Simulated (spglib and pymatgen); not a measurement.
```cif
data_Ir4P4Pr4
_chemical_formula_sum 'Pr4 P4 Ir4'
_space_group_name_H-M_alt 'I41md'
_space_group_IT_number 109
_space_group_name_Hall 'I 4bw -2'
_cell_length_a 4.13850
_cell_length_b 4.13850
_cell_length_c 14.17644
_cell_angle_alpha 90.000
_cell_angle_beta 90.000
_cell_angle_gamma 90.000
loop_
_atom_site_label
_atom_site_type_symbol
_atom_site_symmetry_multiplicity
_atom_site_Wyckoff_symbol
_atom_site_fract_x
_atom_site_fract_y
_atom_site_fract_z
_atom_site_occupancy
Pr1 Pr 4 a 0.00000 0.00000 0.25086 1
P1 P 4 a 0.00000 0.00000 0.83016 1
Ir1 Ir 4 a 0.00000 0.00000 0.66200 1
```

Q: Do the factor-group analysis of the Γ-point phonons.

A: Point group 4mm, 6 atoms in the primitive cell, 18 modes. Γ = 3A1 + 3B1 + 6E. Acoustic: A1 + E. IR active: 2A1 + 5E. Raman active: 2A1 + 3B1 + 5E. Silent: none. (Labels as in phonopy's character tables, standard setting.)

Structure: Materials Project mp-12921, relaxed with DFT. (spglib and pymatgen; tolerance 0.01 Å.)
